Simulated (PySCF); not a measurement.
PySCF input for C2H3BO3, SMILES O=C1COB1O, PBE0-D3(BJ)/def2-SVP. Geometry: PBE0-D3(BJ)/def2-SVP. The structure was generated by enumeration, and PubChem lists no compound with its InChIKey, so it may never have been made. One conformer was computed; it need not be the lowest.

```python
import numpy as np
from pyscf import gto, scf, dft, df
from pyscf.hessian import thermo

mol = gto.M(
    atom='''
    O     1.30491842    1.61005410   -0.00000000
    C     0.42173997    0.80354602   -0.00000000
    C    -1.11461900    0.92693716   -0.00000000
    O    -1.27048008   -0.50938630   -0.00000000
    B     0.07164612   -0.78856872   -0.00000000
    O     0.62868274   -2.00496324    0.00000000
    H    -1.54821061    1.38853966    0.90267314
    H    -1.54821062    1.38853966   -0.90267313
    H     1.59049615   -1.98277127    0.00000000
    ''',
    basis='def2-SVP',
    charge=0,
    spin=0,
    max_memory=1600,
    verbose=3,
)
mf = dft.RKS(mol, xc='pbe0').density_fit(auxbasis='def2-universal-jkfit')
mf.disp = 'd3bj'
mf.grids.level = 3
mf.conv_tol = 1e-11
mf.max_cycle = 100
mf.kernel()

# [left out here: the lines that compute and print the analytic Hessian (its translational invariance restored by hand, since the grid's response is missing), thermochemistry and intensities]
```

It prints:

```
converged SCF energy = -327.989692586526

WARN: DFTD3 does not support analytical Hessian, using finite difference


WARN: Mole.unit (angstrom) is changed to Bohr

Mode                                 0                   1                   2
Irrep
Freq [cm^-1]                      163.7828            257.7913            297.1494
Reduced mass [au]                   3.3833              6.3316              6.0425
Force const [Dyne/A]                0.0535              0.2479              0.3143
Char temp [K]                     235.6470            370.9042            427.5318
Normal mode                   x     y     z       x     y     z       x     y     z
       0   O                -0.00  0.00 -0.07   -0.06  0.14  0.00   -0.00  0.00  0.10
       1   C                 0.00 -0.00  0.04    0.03  0.04  0.00    0.00 -0.00 -0.17
       2   C                 0.00 -0.00  0.13    0.04 -0.02 -0.00    0.00  0.00  0.02
       3   O                -0.00  0.00 -0.15    0.07 -0.01  0.00    0.00  0.00  0.04
       4   B                 0.00 -0.00 -0.04    0.06 -0.02  0.00    0.00 -0.00 -0.16
       5   O                -0.00 -0.00  0.07   -0.11 -0.11 -0.00   -0.00 -0.00  0.08
       6   H                 0.06 -0.19  0.26    0.04 -0.02 -0.00    0.18 -0.02  0.11
       7   H                -0.06  0.19  0.26    0.04 -0.02  0.00   -0.18  0.02  0.11
       8   H                -0.00 -0.00  0.15   -0.10 -0.29 -0.00   -0.00 -0.00 -0.07
Mode                                 3                   4                   5
Irrep
Freq [cm^-1]                      500.9488            509.3905            623.1913
Reduced mass [au]                   1.1127              4.6665              2.5934
Force const [Dyne/A]                0.1645              0.7134              0.5934
Char temp [K]                     720.7538            732.8995            896.6335
Normal mode                   x     y     z       x     y     z       x     y     z
       0   O                 0.00 -0.00  0.00    0.09 -0.05 -0.00   -0.00 -0.00  0.03
       1   C                -0.00  0.00 -0.02   -0.03  0.08  0.00   -0.00  0.00 -0.11
       2   C                -0.00 -0.00  0.00   -0.12 -0.04  0.00   -0.00  0.00 -0.03
       3   O                 0.00 -0.00  0.04    0.07 -0.05 -0.00    0.00  0.00 -0.04
       4   B                 0.00  0.00 -0.04    0.08  0.09 -0.00    0.00  0.00  0.20
       5   O                -0.00  0.00 -0.06   -0.07  0.04  0.00    0.00 -0.00 -0.04
       6   H                 0.02  0.01  0.00   -0.20 -0.11 -0.00    0.35 -0.08  0.18
       7   H                -0.02 -0.01  0.00   -0.20 -0.11  0.00   -0.35  0.08  0.18
       8   H                -0.00 -0.00  0.94   -0.07 -0.19 -0.00    0.00 -0.00  0.04
Mode                                 6                   7                   8
Irrep
Freq [cm^-1]                      657.6912            710.8465            937.5455
Reduced mass [au]                   7.5227              7.1768              1.7341
Force const [Dyne/A]                1.9172              2.1366              0.8981
Char temp [K]                     946.2712           1022.7498           1348.9193
Normal mode                   x     y     z       x     y     z       x     y     z
       0   O                -0.04 -0.06 -0.00    0.11  0.08  0.00    0.02 -0.00 -0.00
       1   C                -0.09  0.02  0.00    0.06  0.10 -0.00   -0.05  0.06  0.00
       2   C                -0.07  0.11  0.00   -0.09 -0.00  0.00    0.04  0.03 -0.00
       3   O                 0.06  0.10  0.00   -0.08 -0.01 -0.00   -0.11 -0.07  0.00
       4   B                 0.06 -0.04 -0.00   -0.07 -0.08  0.00    0.03  0.02 -0.00
       5   O                 0.07 -0.11  0.00    0.05 -0.09 -0.00    0.05  0.01  0.00
       6   H                -0.10  0.09 -0.00   -0.15 -0.05 -0.01    0.14  0.11  0.00
       7   H                -0.10  0.09  0.00   -0.15 -0.05  0.01    0.14  0.11 -0.00
       8   H                 0.07 -0.16 -0.00    0.05  0.14  0.00    0.05 -0.69 -0.00
Mode                                 9                  10                  11
Irrep
Freq [cm^-1]                      948.7099            988.6752           1046.6592
Reduced mass [au]                   2.1025              2.9697              8.2214
Force const [Dyne/A]                1.1149              1.7103              5.3065
Char temp [K]                    1364.9823           1422.4835           1505.9096
Normal mode                   x     y     z       x     y     z       x     y     z
       0   O                -0.00 -0.00 -0.02   -0.02  0.03 -0.00   -0.01  0.01 -0.00
       1   C                 0.00 -0.00  0.15    0.14 -0.14  0.00    0.05 -0.06  0.00
       2   C                -0.00 -0.00 -0.13   -0.09 -0.01 -0.00   -0.03  0.21  0.00
       3   O                 0.00  0.00  0.04   -0.02  0.07 -0.00    0.04 -0.14 -0.00
       4   B                -0.00 -0.00 -0.08   -0.01 -0.01 -0.00   -0.02 -0.00 -0.00
       5   O                -0.00 -0.00  0.01    0.03  0.05  0.00   -0.02  0.00  0.00
       6   H                 0.44 -0.08  0.13   -0.17 -0.06 -0.01   -0.11  0.10  0.01
       7   H                -0.44  0.08  0.13   -0.17 -0.06  0.01   -0.11  0.10 -0.01
       8   H                -0.00  0.00 -0.02    0.02 -0.46 -0.00   -0.02  0.07  0.00
Mode                                12                  13                  14
Irrep
Freq [cm^-1]                     1164.2501           1209.1783           1317.5971
Reduced mass [au]                   1.1278              2.4285              2.2529
Force const [Dyne/A]                0.9007              2.0920              2.3044
Char temp [K]                    1675.0967           1739.7384           1895.7288
Normal mode                   x     y     z       x     y     z       x     y     z
       0   O                -0.00  0.00  0.00   -0.00  0.01  0.00   -0.02 -0.01  0.00
       1   C                 0.00 -0.00 -0.02    0.05 -0.05 -0.00    0.02 -0.02  0.00
       2   C                 0.00  0.00 -0.07   -0.11 -0.03  0.00    0.10  0.03  0.00
       3   O                 0.00 -0.00  0.05   -0.07 -0.01 -0.00   -0.10  0.01 -0.00
       4   B                 0.00  0.00  0.01    0.14  0.09  0.00    0.10  0.11 -0.00
       5   O                -0.00 -0.00 -0.00   -0.01 -0.05 -0.00    0.00 -0.06 -0.00
       6   H                -0.25 -0.60  0.10    0.25  0.28  0.02   -0.36 -0.23 -0.09
       7   H                 0.25  0.60  0.10    0.25  0.28 -0.02   -0.36 -0.23  0.09
       8   H                -0.00  0.00 -0.01   -0.00  0.26 -0.00    0.01  0.14  0.00
Mode                                15                  16                  17
Irrep
Freq [cm^-1]                     1452.5695           1578.0930           1938.9101
Reduced mass [au]                   1.1441              6.9268             13.0176
Force const [Dyne/A]                1.4223             10.1636             28.8335
Char temp [K]                    2089.9242           2270.5244           2789.6600
Normal mode                   x     y     z       x     y     z       x     y     z
       0   O                 0.00  0.00  0.00    0.01  0.01 -0.00   -0.11 -0.10 -0.00
       1   C                -0.01  0.00 -0.00   -0.02  0.01  0.00    0.17  0.16 -0.00
       2   C                 0.04 -0.06  0.00   -0.01  0.04 -0.00   -0.01 -0.01  0.00
       3   O                 0.01 -0.01 -0.00   -0.05  0.01  0.00   -0.01 -0.01  0.00
       4   B                 0.02 -0.06 -0.00    0.17 -0.20  0.00   -0.01 -0.02 -0.00
       5   O                -0.01  0.03 -0.00   -0.05  0.08  0.00   -0.00  0.01 -0.00
       6   H                -0.28  0.45 -0.39    0.00 -0.13  0.09    0.02  0.01  0.00
       7   H                -0.28  0.45  0.39    0.00 -0.13 -0.09    0.02  0.01 -0.00
       8   H                -0.01  0.01 -0.00   -0.05  0.11  0.00   -0.00 -0.01 -0.00
Mode                                18                  19                  20
Irrep
Freq [cm^-1]                     3068.9518           3143.4044           3930.9400
Reduced mass [au]                   1.0570              1.1117              1.0665
Force const [Dyne/A]                5.8655              6.4718              9.7094
Char temp [K]                    4415.5384           4522.6591           5655.7475
Normal mode                   x     y     z       x     y     z       x     y     z
       0   O                 0.00 -0.00 -0.00    0.00 -0.00  0.00    0.00  0.00 -0.00
       1   C                -0.00  0.00 -0.00   -0.00  0.00  0.00   -0.00 -0.00 -0.00
       2   C                 0.05 -0.05 -0.00    0.00 -0.00  0.09    0.00 -0.00  0.00
       3   O                 0.00 -0.00  0.00    0.00 -0.00 -0.00   -0.00  0.00 -0.00
       4   B                -0.00  0.00 -0.00   -0.00  0.00  0.00    0.00  0.00  0.00
       5   O                 0.00 -0.00  0.00    0.00 -0.00 -0.00    0.06 -0.00  0.00
       6   H                -0.26  0.28  0.57    0.27 -0.27 -0.55   -0.00  0.00  0.00
       7   H                -0.26  0.28 -0.57   -0.27  0.27 -0.55   -0.00  0.00 -0.00
       8   H                 0.00 -0.00  0.00    0.00 -0.00  0.00   -0.97  0.00  0.00
temperature 298.1500 [K]
pressure 101325.00 [Pa]
Rotational constants [GHz] 5.97428 3.48260 2.23201
Symmetry number 1
Zero-point energy (ZPE) 0.06025 [Eh]   158183.859 [J/mol]
                           tot       elec      trans        rot        vib
Entropy [J/mol/K]       310.130      0.000    164.278    110.206     35.646
Cv [J/mol/K]             78.630      0.000     12.472     12.472     53.686
Cp [J/mol/K]             86.944      0.000     20.786     12.472     53.686
Internal energy [J/mol]                      3718.434   3718.434 164914.889
Internal energy [Eh]   -327.92405  -327.98969
Enthalpy [J/mol]                             6197.391   3718.434 164914.889
Enthalpy [Eh]          -327.92310
Gibbs free energy [J/mol]                  -42782.013 -29139.522 154287.003
Gibbs free energy [Eh] -327.95832
mode   freq/cm-1   IR/(km/mol)
   1      163.78        15.825
   2      257.79         8.944
   3      297.15        28.233
   4      500.95        99.089
   5      509.39         0.209
   6      623.19        15.516
   7      657.69         0.374
   8      710.85        10.618
   9      937.55        39.268
  10      948.71         4.338
  11      988.68       225.752
  12     1046.66        73.358
  13     1164.25         0.552
  14     1209.18        83.131
  15     1317.60        57.435
  16     1452.57        24.320
  17     1578.09       368.248
  18     1938.91       183.701
  19     3068.95        17.379
  20     3143.40        10.401
  21     3930.94       162.410
max |gradient| / (hartree/bohr): 5.911390715034276e-05
APT charges: [-0.6066  0.6005  0.2187 -0.7998  1.053  -0.8085 -0.007  -0.007   0.3566]
```

Self-consistency was reached.

Cost: about 90 core-seconds (a rough figure).
